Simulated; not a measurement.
Consider MoTe2/MoTe2 (multilayer of trigonal-prismatic sheets).

The cell holds 6 atoms: 2 Mo and 4 Te. Its edges and angles: a = 3.439 Å, b = 3.439 Å, c = 43.800 Å, α = 90.0°, β = 90.0°, γ = 120.0°. Regions: layer 1 (MoTe2), 3 atoms (1 Mo and 2 Te); layer 2 (MoTe2), 3 atoms (1 Mo and 2 Te). Vacuum lies along c.

```xyz
6
Lattice="3.4388 0.0000 0.0000 -1.7194 2.9781 0.0000 0.0000 0.0000 43.8000" Properties=species:S:1:pos:R:3
Mo    0.0000    1.9854   18.5639
Te    1.7194    0.9927   20.3826
Te    1.7194    0.9927   16.7491
Mo    1.7194    0.9927   25.2361
Te    0.0000    1.9854   27.0509
Te    0.0000    1.9854   23.4174
```

The structure was relaxed with PBEsol-D3(BJ). In the band run's own cell and settings the largest force is 0.11 eV/Å. The runs that relaxed it are not among those shown. Spin-orbit coupling is left out unless a run names it. PAW set soft_2, made with PBE.

Gaps computed with an electronic-structure code without a self-energy: PBEsol 0.65 eV and HSE06 1.05 eV.

What gap should G0W0 on PBEsol give (9×9×1 mesh, 596 empty bands, screening to 70 eV, default PAW files)?

About 1.06 eV: on its mesh the run moves the gap from 0.74 eV by +0.42 eV, and the mesh misses the edges by 0.09 eV. Among the scalar-relativistic levels given, HSE06 is nearest (−0.01 eV). Bands and cutoff are finite, so the gap is not at the basis limit. The miss can reach some tenths of an eV and take either sign; the mesh is an error of its own. The mesh in the plane is coarse for a sheet; gap and any exciton binding can still move on denser ones. The many-body steps are scalar-relativistic: spin-orbit coupling is not in them.

Measured cost of this study's runs, whether or not they are used above (Te2Mo, 6 atoms, cutoff 420 eV), all on 1 × NVIDIA H100 80GB HBM3 (shared by up to 6 runs) with 3 threads of AMD EPYC 7R13 (Zen 3), shared host:

| run | level | k-mesh | empty bands | screening cutoff | frequencies | wall time |
| --- | --- | --- | --- | --- | --- | --- |
| SCF and bands | PBEsol | 6×6×1 | – | – | – | 18 s |
| G0W0 | PBEsol | 9×9×1 | 596 | 70 eV | contour deformation | 5.2 min |
| SCF and bands | HSE06 | 6×6×1 | – | – | – | 45 s |

[Paths, hosts, dates, memory and timing lines, banners, echoed tables and standing remarks are left out of the program output.]

[Logs are printed without paths, hosts, clocks, repeated set-up lines and the standing remarks that a program may print on its own settings, such as how far it seeks lower states.]

[Runs of the session that timed out or met a known fault of the program may be left out.]

[Cells called generated may have been cut or substituted from an entry of the Crystallography Open Database or the Materials Project.]

[Hosts, paths, dates, database ids (printed as entryN), source tags and the programs' standing remarks are cut or masked in the printed files.]
